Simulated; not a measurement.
**Whose spectrum is this?**

Method: PBE, independent particles, without spin-orbit coupling, line width 0.15 eV (Gaussian); metals get a typed carrier damping. The response is along the first axis of the cell.

E (eV), absorbance (%) and a bar:
```
     0.00       0.00 
     0.25       0.00 
     0.50       0.00 
     0.75       0.06 
     1.00       0.38 #
     1.25       0.31 
     1.50       0.25 
     1.75       0.23 
     2.00       0.21 
     2.25       0.21 
     2.50       1.00 ##
     2.75       2.09 ###
     3.00       2.15 ###
     3.25       3.02 #####
     3.50       4.55 #######
     3.75       4.60 #######
     4.00       3.00 #####
     4.25       3.12 #####
     4.50       4.02 ######
     4.75       7.26 ############
     5.00      15.49 #########################
     5.25      16.81 ###########################
     5.50      18.03 #############################
     5.75      18.78 ##############################
     6.00      12.30 ####################
     6.25      10.29 ################
     6.50       9.45 ###############
     6.75      12.00 ###################
     7.00      14.85 ########################
     7.25      13.05 #####################
     7.50      10.55 #################
     7.75      11.92 ###################
     8.00       9.16 ###############
```

Q: Which of these systems gave the spectrum?
A. SnSeS sheet (P3m1)
B. TiSO sheet (P3m1)
C. SnSO sheet (P3m1)

A: C. SnSO sheet (P3m1): least direct gap 0.86 eV, static polarisability 2.79 Å, strongest peak along the first axis at 5.64 eV. The others: TiSO sheet (P3m1), least direct gap 0.59 eV, static polarisability 9.07 Å, strongest peak along the first axis at 5.09 eV; SnSeS sheet (P3m1), least direct gap 1.38 eV, static polarisability 4.54 Å, strongest peak along the first axis at 4.71 eV.

Cells made by substitution are models, which may or may not match a known phase.

Measured cost of this study's runs, whether or not they are used above (PBE, 3 atoms, cutoff 420 eV), on shared hosts:

| run | formula | k-mesh | dense mesh | hardware | wall time |
| --- | --- | --- | --- | --- | --- |
| cell relaxation | SnSO | 8×8×1 | – | 4 threads of AMD EPYC 9R45 (Zen 5) | 5.1 s |
| SCF and bands | SnSO | 9×9×1 | – | 4 threads of AMD EPYC 9R45 (Zen 5) | 2 s |
| SCF and optical response | SnSO | 9×9×1 | 15×15×1 | 4 threads of AMD EPYC 9R45 (Zen 5) | 13 s |
| cell relaxation | TiSO | 10×10×1 | – | 4 threads of Intel Xeon Platinum 8488C (Sapphire Rapids) | 11 s |
| SCF and bands | TiSO | 10×10×1 | – | 4 threads of Intel Xeon Platinum 8488C (Sapphire Rapids) | 4.6 s |
| SCF and optical response | TiSO | 10×10×1 | 18×18×1 | 4 threads of Intel Xeon Platinum 8488C (Sapphire Rapids) | 24 s |
| cell relaxation | SnSeS | 8×8×1 | – | 4 threads of AMD EPYC 9R45 (Zen 5) | 7.7 s |
| SCF and bands | SnSeS | 8×8×1 | – | 4 threads of AMD EPYC 9R45 (Zen 5) | 4.5 s |
| SCF and optical response | SnSeS | 8×8×1 | 15×15×1 | 4 threads of AMD EPYC 9R45 (Zen 5) | 20 s |

[Logs are printed without paths, hosts, clocks, repeated set-up lines and the standing remarks that a program may print on its own settings, such as how far it seeks lower states.]
